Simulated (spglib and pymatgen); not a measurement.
```yaml
crystal:
  lattice:
    - [2.13868, 1.23476, 10.42522]
    - [-2.13868, 1.23476, 10.42522]
    - [0.00000, -2.46953, 10.42522]
  atoms:
    - { symbol: Bi, position: [0.38881, 0.38881, 0.38881] }
    - { symbol: Bi, position: [0.61119, 0.61119, 0.61119] }
    - { symbol: Te, position: [0.77893, 0.77893, 0.77893] }
    - { symbol: Te, position: [0.22107, 0.22107, 0.22107] }
    - { symbol: S, position: [0.00000, 0.00000, 0.00000] }
```

Problem. Compute the reciprocal basis b1, b2, b3 (a_i·b_j = 2π δ_ij).

Solution. rows in 1/Å:
```
 1.4689   0.8481   0.2009
-1.4689   0.8481   0.2009
 0.0000  -1.6962   0.2009
```

Zone volume 1.502 Å⁻³.

Problem. Reduce the Γ-centred 12×12×12 Monkhorst–Pack mesh by symmetry and time reversal: how many points are left?

Solution. 189 of 1728.

Coordinates from mp-27910 of the Materials Project (computed, not measured). Analysis: spglib and pymatgen, 0.01 Å.
